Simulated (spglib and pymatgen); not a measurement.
Space group P4/mbm (No. 127); a = b = 7.9584 Å, c = 3.7942 Å, α = β = γ = 90.00°

| atom | site | symmetry | x | y | z |
|---|---|---|---|---|---|
| Gd | 4h | m.2m | 0.1719 | 0.3281 | 0.5000 |
| Sn | 2a | 4/m.. | 0.0000 | 0.0000 | 0.0000 |
| Au | 4g | m.2m | 0.3739 | 0.1261 | 0.0000 |

Do the factor-group analysis of the Γ-point phonons.

Point group 4/mmm, 10 atoms in the primitive cell, 30 modes. Γ = 2A1g + 2A2g + 2B1g + 2B2g + 2Eg + A1u + 3A2u + 2B1u + 6Eu. Acoustic: A2u + Eu. IR active: 2A2u + 5Eu. Raman active: 2A1g + 2B1g + 2B2g + 2Eg. Silent: 2A2g + A1u + 2B1u. (Labels as in phonopy's character tables, standard setting.)

Which tensor components does the point group allow?

Point group: 4/mmm
Centre of inversion: yes
Chiral (Sohncke) group: no
Spontaneous polarisation: forbidden
Dielectric tensor: 2 independent; non-zero ε11, ε22, ε33
Piezoelectric tensor: all zero
Elastic tensor: 6 independent; non-zero C11, C12, C13, C22, C23, C33, C44, C55, C66

(Cartesian frame: a along x, b in the xy plane; Voigt indices.)

The structure is the DFT-relaxed one (GGA, GGA+U or r2SCAN) of Materials Project entry mp-1080661. By spglib and pymatgen, symprec 0.01 Å.
